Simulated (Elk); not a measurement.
A self-consistent single point of NaI (I4mm, 2 atoms in the cell) with Elk.

Method: LDA (PW92), all-electron FP-LAPW, Elk's shipped species files, APW+lo basis with extra local orbitals in Elk.

```yaml
crystal:
  lattice:
    - [0.00000, 3.24471, 3.24471]
    - [3.24471, 0.00000, 3.24471]
    - [3.24471, 3.24471, 0.00000]
  atoms:
    - { symbol: Na, position: [0.00771, 0.00771, 0.99229] }
    - { symbol: I, position: [0.50000, 0.50000, 0.50000] }
```

Reference input (self-consistent single point, DFT, LDA (PW92), all-electron FP-LAPW, Elk's shipped species files, APW+lo basis with extra local orbitals): rgkmax = 8; swidth = 0.000367493 Ha; ngridk = 3 3 3; gmaxvr = 16 1/bohr; nxlo = 2; lorbcnd = true; lmaxi = 2; maxscl = 100. This run's input differs from it in these lines:

```diff
@@ -14,2 +14,5 @@
   .true.
+
+nrmtscf
+  2.0
```

The program printed (abridged):

```
│ Self-consistent loop started │
│ Loop number : 1 │
 total energy                :     -7281.92625177
│ Loop number : 2 │
 total energy                :     -7281.84113892
RMS change in Kohn-Sham potential (target) :   0.6609627219E-01 (  0.1000000000E-05)
Absolute change in total energy (target)   :   0.8511285176E-01 (  0.1000000000E-03)
│ Loop number : 3 │
 total energy                :     -7281.03580452
RMS change in Kohn-Sham potential (target) :   0.5832542736E-01 (  0.1000000000E-05)
Absolute change in total energy (target)   :   0.8266126098     (  0.1000000000E-03)
│ Loop number : 4 │
   [... lines left out ...]
Absolute change in total energy (target)   :   0.8565186163E-03 (  0.1000000000E-03)
│ Loop number : 13 │
 total energy                :     -7275.09716003
RMS change in Kohn-Sham potential (target) :   0.1221250933E-06 (  0.1000000000E-05)
Absolute change in total energy (target)   :   0.2024148844E-03 (  0.1000000000E-03)
│ Loop number : 14 │
 total energy                :     -7275.09716956
RMS change in Kohn-Sham potential (target) :   0.1518288676E-07 (  0.1000000000E-05)
Absolute change in total energy (target)   :   0.4107132099E-04 (  0.1000000000E-03)
Convergence targets achieved

│ Loop number : 15 │

Energies :
 Fermi                       :     0.269750404921E-01
 total energy                :     -7275.09716974

Density of states at Fermi energy :   0.2722152689E-06
 (states/Hartree/unit cell)

Estimated indirect band gap :   0.1208874110
 from k-point      1 to k-point      1
Estimated direct band gap   :   0.1208874110
 at k-point      1

Charges :
 core                        :    38.00000000
 valence                     :    26.00000000
 interstitial                :    3.001090826
 muffin-tins (core leakage)
  species :    1 (Na)
   atom    1                 :    10.01250368     ( -0.8881784197E-15)
  species :    2 (I)
   atom    1                 :    50.98640550     (  0.2055737624E-03)
 total in muffin-tins        :    60.99890917
 total calculated charge     :    63.99868227
 total charge                :    64.00000000
 error                       :   0.1317732486E-02

│ Self-consistent loop stopped │
```

The run converged in 15 iterations. The count includes the last loop, which Elk runs after its targets are met. Against the reference run the free energy goes up by 4.6 meV/atom and the gap on the mesh hardly changes (3.287 to 3.290 eV).

The starting cell has typed, rounded lattice constants, without a prior relaxation at this level. Its lattice was rescaled by up to half a per cent. One atom was moved a little off its site on purpose. Spin-orbit coupling is off. Values depend on the basis (sphere radii, cutoffs, local orbitals), which need not be converged.
